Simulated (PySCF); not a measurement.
Gas-phase reaction: 2 AlH2Cl ⇌ AlH3 + Cl2 + AlH

Method: PySCF energies (xtb for GFN2) plus ideal-gas RRHO corrections (1 bar). † marks an energy on the PBE0/def2-TZVP geometry and frequencies; other levels use their own. CCSD(T) freezes the core. 6-31G* has spherical d functions here. All species are closed-shell singlets. B3LYP is the form with VWN-RPA correlation. AlH2Cl, AlH3: computed as isolated molecules; such fragments, hydroxides, amides, oligomers or adducts are transient or little studied in the gas. CCSD(T) isn't extrapolated to the basis-set limit; its ΔH°(298 K) is 623.6 kJ in def2-SVP and 611.6 kJ in def2-TZVPP. The harmonic model lacks anharmonicity and excited electronic states, which grow with temperature; levels with a mode under 35 cm⁻¹ are left out.

ΔH° and ΔS° at 298 K: B3LYP/6-31G* 601 kJ, 112 J/K; CCSD(T)/def2-TZVPP† 612 kJ, 111 J/K; GFN2-xTB 693 kJ, 112 J/K; M06-2X/def2-TZVP† 615 kJ, 111 J/K.

Problem. With the heat capacities included, give log10 K (1 bar) at 600, 800, 1000, 2000, 2500 K from B3LYP/6-31G*, CCSD(T)/def2-TZVPP†, GFN2-xTB, M06-2X/def2-TZVP†.

Solution. 
```csv
T (K),B3LYP/6-31G*,CCSD(T)/def2-TZVPP†,GFN2-xTB,M06-2X/def2-TZVP†
600,-46.5,-47.4,-54.5,-47.7
800,-33.4,-34.1,-39.4,-34.3
1000,-25.6,-26.2,-30.4,-26.3
2000,-10.0,-10.3,-12.4,-10.4
2500,-6.9,-7.2,-8.8,-7.2
```
